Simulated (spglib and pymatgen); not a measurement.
**Rb2MgF4 structure problem**

Space group I4/mmm (No. 139); a = b = 4.0447 Å, c = 13.7717 Å, α = β = γ = 90.00°

| atom | site | symmetry | x | y | z |
|---|---|---|---|---|---|
| Rb | 4e | 4mm | 0.0000 | 0.0000 | 0.3508 |
| Mg | 2a | 4/mmm | 0.0000 | 0.0000 | 0.0000 |
| F | 4c | mmm. | 0.0000 | 0.5000 | 0.0000 |
| F | 4e | 4mm | 0.0000 | 0.0000 | 0.1450 |

Q: Treat the ions as point charges Rb +1, Mg +2, F -1: what are the Madelung potentials and the lattice sum per formula unit?

A: Ewald energy -53.05 eV per Rb2MgF4 (-5119 kJ/mol). Potentials: Rb (4e) -9.12 V, Mg (2a) -22.40 V, F (4c) 11.27 V, F (4e) 10.26 V (zero of potential: the cell average). This is the point-charge term alone, without repulsion, polarisation or covalency.

Structure: Materials Project mp-8861, relaxed with DFT. Worked out with spglib and pymatgen to 0.01 Å.
